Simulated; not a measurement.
Some atoms of an NVE trajectory of GaN (zinc blende; a metastable form), cell Ga32N32, with the crystal as the starting point [in the run: it stayed crystalline; mean temperature 314 K (target 300 K); density 6.08 g/cm³]; time step 1.5 fs, velocity Verlet. All values below come from PBEsol (plane waves, PAW). On the run's last frame a denser k-mesh moved the forces by 0.014 eV/Å rms, the static pressure by 0.27 GPa and the free energy by -34 meV/atom, which is about how far such values are converged.

```
atom  mass (u)                x y z (Å)                      v (Å/fs)               F (eV/Å)
----  --------  -----------------------  ----------------------------  ---------------------
N16     14.007  3.40060 3.41736 8.12233  -0.002421 0.003116 -0.000442  -0.6003 0.4470 0.5380
N38     14.007  7.85070 1.17194 1.38439   0.004198 -0.004470 0.001937  1.3826 0.1806 -0.5133
N42     14.007  5.63941 1.17332 8.17152    0.005112 0.000948 0.003579  0.6677 0.7738 -0.2747
N62     14.007  7.98762 5.62820 5.80303  0.001286 -0.006309 -0.010406  -0.5099 0.3146 0.8112
```

### Question
Give their positions one step later.

### Answer
x' = x + vΔt + FΔt²/(2m), with 1 eV/(Å·u) = 0.0096485 Å/fs².
```csv
atom,x' y' z' (Å)
N16,3.39650 3.42238 8.12209
N38,7.85807 1.16538 1.38689
N42,5.64760 1.17534 8.17668
N62,7.98915 5.61898 5.78804
```
